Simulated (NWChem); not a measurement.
```
                SMILES   formula       geometry optimised at
-  -------------------  --------  --------------------------
A  [Br][In]([OH])[CH3]  CH4BrInO               PBE0/def2-SVP
B        O=C=[N][SnH3]   CH3NOSn         PBE-D3(BJ)/def2-SVP
C           CO/C=N/C=O   C3H5NO2  B3LYP/6-31G* (spherical d)
D           C#CB(Cl)OC  C3H4BClO               PBE0/def2-SVP
```

### Question
Rank by dipole moment, lowest first, as NWChem gives it at PBE0/def2-SVP; def2 core potentials past Kr. Flexible species stand in one conformer each, which need not be the lowest.

### Answer
D (1.22 D), A (2.06 D), C (3.17 D), B (3.87 D)
